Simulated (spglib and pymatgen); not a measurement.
# Gd(Al$_{2}$Fe)$_{4}$ in I4/mmm

```cif
data_Al16Fe8Gd2
_chemical_formula_sum 'Gd2 Al16 Fe8'
_space_group_name_H-M_alt 'I4/mmm'
_space_group_IT_number 139
_space_group_name_Hall '-I 4 2'
_cell_length_a 8.88509
_cell_length_b 8.88509
_cell_length_c 5.10375
_cell_angle_alpha 90.000
_cell_angle_beta 90.000
_cell_angle_gamma 90.000
loop_
_atom_site_label
_atom_site_type_symbol
_atom_site_symmetry_multiplicity
_atom_site_Wyckoff_symbol
_atom_site_fract_x
_atom_site_fract_y
_atom_site_fract_z
_atom_site_occupancy
Gd1 Gd 2 a 0.00000 0.00000 0.00000 1
Al1 Al 8 i 0.00000 0.33977 0.00000 1
Al2 Al 8 j 0.00000 0.22047 0.50000 1
Fe1 Fe 8 f 0.25000 0.25000 0.25000 1
```

Question: Describe the stacking of atomic layers parallel to (101) and the surface mesh of an ideal cut.

Answer: Surface mesh 6.781 Å × 6.781 Å, angle 98.1°, area 45.52 Å². The stacking repeats (up to a lateral shift) every 4.426 Å. Layers (atoms within 0.1 Å grouped), per mesh:

```json
[
 {"layer": "1", "height (Å)": "0.00", "atoms": "Al", "gap to next (Å)": "0.27"},
 {"layer": "2", "height (Å)": "0.27", "atoms": "Al", "gap to next (Å)": "0.71"},
 {"layer": "3", "height (Å)": "0.98", "atoms": "Al2 Fe2", "gap to next (Å)": "0.71"},
 {"layer": "4", "height (Å)": "1.68", "atoms": "Al", "gap to next (Å)": "0.27"},
 {"layer": "5", "height (Å)": "1.95", "atoms": "Al", "gap to next (Å)": "1.24"},
 {"layer": "6", "height (Å)": "3.19", "atoms": "Al2 Gd Fe2", "gap to next (Å)": "1.24"}
]
```

Structure: Materials Project mp-1104719, relaxed with DFT. Analysis: spglib and pymatgen, 0.01 Å.
